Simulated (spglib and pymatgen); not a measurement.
## Rb(PRu)2 in I4/mmm

```cif
data_P4Rb2Ru4
_chemical_formula_sum 'Rb2 P4 Ru4'
_space_group_name_H-M_alt 'I4/mmm'
_space_group_IT_number 139
_space_group_name_Hall '-I 4 2'
_cell_length_a 4.03162
_cell_length_b 4.03162
_cell_length_c 13.21183
_cell_angle_alpha 90.000
_cell_angle_beta 90.000
_cell_angle_gamma 90.000
loop_
_atom_site_label
_atom_site_type_symbol
_atom_site_symmetry_multiplicity
_atom_site_Wyckoff_symbol
_atom_site_fract_x
_atom_site_fract_y
_atom_site_fract_z
_atom_site_occupancy
Rb1 Rb 2 a 0.00000 0.00000 0.00000 1
P1 P 4 e 0.00000 0.00000 0.33349 1
Ru1 Ru 4 d 0.00000 0.50000 0.25000 1
```

Describe the stacking of atomic layers parallel to (001) and the surface mesh of an ideal cut.

Surface mesh 4.032 Å × 4.032 Å, angle 90.0°, area 16.25 Å². The stacking repeats (up to a lateral shift) every 6.606 Å. Layers (atoms within 0.1 Å grouped), per mesh:

| layer | height (Å) | atoms | gap to next (Å) |
|---|---|---|---|
| 1 | 0.00 | P | 1.10 |
| 2 | 1.10 | Ru2 | 1.10 |
| 3 | 2.21 | P | 2.20 |
| 4 | 4.41 | Rb | 2.20 |

The structure is the DFT-relaxed one (GGA, GGA+U or r2SCAN) of Materials Project entry mp-1206858. Worked out with spglib and pymatgen to 0.01 Å.
